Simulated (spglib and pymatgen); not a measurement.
Space group Pmma (No. 51); a = 5.615 Å, b = 3.801 Å, c = 5.789 Å, α = 90.00°, β = 90.00°, γ = 90.00°

| atom | site | symmetry | x | y | z |
|---|---|---|---|---|---|
| La | 2e | mm2 | 0.2500 | 0.0000 | 0.2069 |
| Mg | 2f | mm2 | 0.2500 | 0.5000 | 0.6932 |

How many optical modes are there at Γ, of which symmetry, and which show in IR and Raman spectra?

Point group mmm, 4 atoms in the primitive cell, 12 modes. Γ = 2Ag + 2B2g + 2B3g + 2B1u + 2B2u + 2B3u. Acoustic: B1u + B2u + B3u. IR active: B1u + B2u + B3u. Raman active: 2Ag + 2B2g + 2B3g. Silent: none. (Labels as in phonopy's character tables, standard setting.)

Can this crystal be polar, piezoelectric or chiral, and how many independent tensor components has it?


* **Point group**: mmm
* **Centre of inversion**: yes
* **Chiral (Sohncke) group**: no
* **Spontaneous polarisation**: forbidden
* **Dielectric tensor**: 3 independent; non-zero ε11, ε22, ε33
* **Piezoelectric tensor**: all zero
* **Elastic tensor**: 9 independent; non-zero C11, C12, C13, C22, C23, C33, C44, C55, C66

(Cartesian frame: a along x, b in the xy plane; Voigt indices.)

Coordinates from mp-1094739 of the Materials Project (computed, not measured). By spglib and pymatgen, symprec 0.01 Å.
